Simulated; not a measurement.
**TiC: one structure**

```
TiC
1.0
    3.04094     0.00000     0.00000
   -1.52047     2.63353     0.00000
    0.00000     0.00000     2.69964
Ti C
1 1
Direct
  0.00000   0.00000   0.00000
  0.66667   0.33333   0.50000
```

Compute the reciprocal basis b1, b2, b3 (a_i·b_j = 2π δ_ij).

rows in 1/Å:
```
2.0662  1.1929  0.0000
0.0000  2.3858  0.0000
0.0000  0.0000  2.3274
```

Zone volume 11.47 Å⁻³.

Reduce the Γ-centred 12×12×12 Monkhorst–Pack mesh by symmetry and time reversal: how many points are left?

133 of 1728.

Relaxed structure: PBE, not spin-polarised, no dispersion term. These elements were put into this structure type; it need not be a real phase. (spglib and pymatgen; tolerance 0.01 Å.)
